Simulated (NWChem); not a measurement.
# C₃H₇FSi; SMILES C/C=C/[SiH2]F

```xyz
12

C      0.2946     2.9365     0.0699
C     -0.2467     1.5427     0.2003
C      0.3088     0.4292    -0.3074
Si    -0.4805    -1.2340    -0.1056
F      0.4113    -2.1971     0.8468
H      1.2271     2.9581    -0.5030
H      0.4851     3.3734     1.0595
H     -0.4328     3.5935    -0.4258
H     -1.1788     1.4579     0.7639
H      1.2424     0.5313    -0.8655
H     -0.6192    -1.9363    -1.4094
H     -1.8131    -1.0495     0.5289
```
Atoms are numbered in this order, from 1.

Results from NWChem. Pople sets run with spherical d functions. All runs use the structure optimised with B3LYP/6-31G* (spherical d). Absolute isotropic GIAO shieldings of the H sites, static isolated molecule, three-fold rotors averaged.

```csv
row,"σ, PBE/6-31G* (ppm)","σ, PBE/6-311G** (ppm)"
H9,25.35,24.83
H10,26.02,25.40
H11,26.29,26.07
H12,26.51,26.34
H6 (rotor mean),30.17,withheld
```

Fit a straight line of the last column on the one before it, predict the withheld value, and compare with the run.


1. Means of the 4 shown rows: x = 26.043, y = 25.660. Slope Σ(x − x̄)(y − ȳ)/Σ(x − x̄)² = 1.000/0.7599 = 1.316; intercept -8.612.
2. The shown rows scatter about the line by 0.133 (root mean square); the largest residual is -0.23, at H10.
3. At x = 30.17 (H6 (rotor mean); beyond the shown range) the line gives 31.09.
4. The run gives 29.71, -1.38 from the line, 10.4 times the scatter.
